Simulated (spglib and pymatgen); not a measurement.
Space group P6₃/mcm (No. 193); a = 9.059 Å, b = 9.059 Å, c = 7.005 Å, α = 90.00°, β = 90.00°, γ = 120.00°

```tsv
atom	site	symmetry	x	y	z
Ca	4d	3.2	0.3333	0.6667	0.0000
Ca	6g	m2m	0.2520	0.2520	0.7500
Sb	6g	m2m	0.3888	0.3888	0.2500
```

Task: Describe the stacking of atomic layers parallel to (001) and the surface mesh of an ideal cut.

Result: Surface mesh 9.059 Å × 9.059 Å, angle 120.0°, area 71.07 Å². The stacking repeats (up to a lateral shift) every 7.005 Å. Layers (atoms within 0.1 Å grouped), per mesh:

```csv
layer,height (Å),atoms,gap to next (Å)
1,0.00,Ca3 Sb3,1.75
2,1.75,Ca2,1.75
3,3.50,Ca3 Sb3,1.75
4,5.25,Ca2,1.75
```

Structure: Materials Project mp-12467, relaxed with DFT. (spglib and pymatgen; tolerance 0.01 Å.)
